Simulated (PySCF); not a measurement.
Gas-phase reaction: 3 F + 3 BH₂ ⇌ B₂H₆ + BF₃

Energies from PySCF, thermal terms from the rigid-rotor harmonic-oscillator model, ideal gas at 1 bar. † marks an energy on the PBE0/def2-TZVP geometry and frequencies; other levels use their own. MP2 freezes the core. 6-31G* has spherical d functions here. Open shells (unrestricted): F (multiplicity 2), BH₂ (multiplicity 2); the rest are closed-shell singlets. Spin-orbit splitting is ignored; it lowers the true energy and changes the entropy of F. MP2 isn't extrapolated to the basis-set limit.

PBE0/def2-QZVP† gives ΔH°(298 K) = -2273 kJ.

### Question
What do HF/6-31G*, MP2/def2-TZVPP†, LDA/def2-TZVP† give?

### Answer
HF/6-31G*: -1677 kJ; MP2/def2-TZVPP†: -2350 kJ; LDA/def2-TZVP†: -2708 kJ. For scale, ΔH°(298 K) is -2273 kJ at this level, -2313 kJ at ωB97M-V/def2-TZVP†, and runs from -2708 to -1677 kJ over the 20 levels computed.
